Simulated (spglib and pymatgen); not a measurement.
**Pr3SnN in Pm-3m**

```cif
data_NPr3Sn
_chemical_formula_sum 'Pr3 Sn1 N1'
_space_group_name_H-M_alt 'Pm-3m'
_space_group_IT_number 221
_space_group_name_Hall '-P 4 2 3'
_cell_length_a 5.05046
_cell_length_b 5.05046
_cell_length_c 5.05046
_cell_angle_alpha 90.000
_cell_angle_beta 90.000
_cell_angle_gamma 90.000
loop_
_atom_site_label
_atom_site_type_symbol
_atom_site_symmetry_multiplicity
_atom_site_Wyckoff_symbol
_atom_site_fract_x
_atom_site_fract_y
_atom_site_fract_z
_atom_site_occupancy
Pr1 Pr 3 d 0.00000 0.00000 0.50000 1
Sn1 Sn 1 b 0.50000 0.50000 0.50000 1
N1 N 1 a 0.00000 0.00000 0.00000 1
```

Q: Decompose the zone-centre vibrations into irreducible representations and say which are IR or Raman active.

A: Point group m-3m, 5 atoms in the primitive cell, 15 modes. Γ = 4T1u + T2u. Acoustic: T1u. IR active: 3T1u. Raman active: none. Silent: T2u. (Labels as in phonopy's character tables, standard setting.)

Coordinates from mp-1206822 of the Materials Project (computed, not measured). Worked out with spglib and pymatgen to 0.01 Å.
